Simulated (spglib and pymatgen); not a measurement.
Simulated powder pattern, Co Kα, λ = 1.79026 Å (kinematic, ideal powder, no thermal factors, no anomalous dispersion; the 14 strongest lines at most, above 1 %, up to 2θ = 90°):

| 2θ (°) | I/Imax (%) |
|---|---|
| 21.16 | 51 |
| 33.38 | 100 |
| 35.69 | 13 |
| 37.78 | 18 |
| 43.70 | 21 |
| 52.94 | 13 |
| 54.50 | 17 |
| 55.14 | 4.0 |
| 56.65 | 36 |
| 65.43 | 29 |
| 68.78 | 5.8 |
| 69.29 | 12 |
| 70.12 | 8.6 |
| 72.32 | 4.1 |

Q: Which structure gives this pattern?
(A) NaEuCu2F8, I422 (No. 97), a = b = 5.5298 Å, c = 10.3213 Å, α = β = γ = 90.00°
(B) K2NaCuF6, Fm-3m (No. 225), a = b = c = 8.3709 Å, α = β = γ = 90.00°
(C) NaErCu2F8, I422 (No. 97), a = b = 5.4275 Å, c = 10.3167 Å, α = β = γ = 90.00°
(D) NaZr2CuF11, P-1 (No. 2), a = 5.5693 Å, b = 5.8899 Å, c = 7.7681 Å, α = 110.49°, β = 96.15°, γ = 105.98°

A: A, NaEuCu2F8, I422 (No. 97), a = b = 5.5298 Å, c = 10.3213 Å, α = β = γ = 90.00°

Other candidates: NaZr2CuF11, DFT-relaxed, Materials Project mp-559126; NaErCu2F8, DFT-relaxed, Materials Project mp-1210068; K2NaCuF6, DFT-relaxed, Materials Project mp-13797.

The structure is the DFT-relaxed one (GGA, GGA+U or r2SCAN) of Materials Project entry mp-1210237. (spglib and pymatgen; tolerance 0.01 Å.)
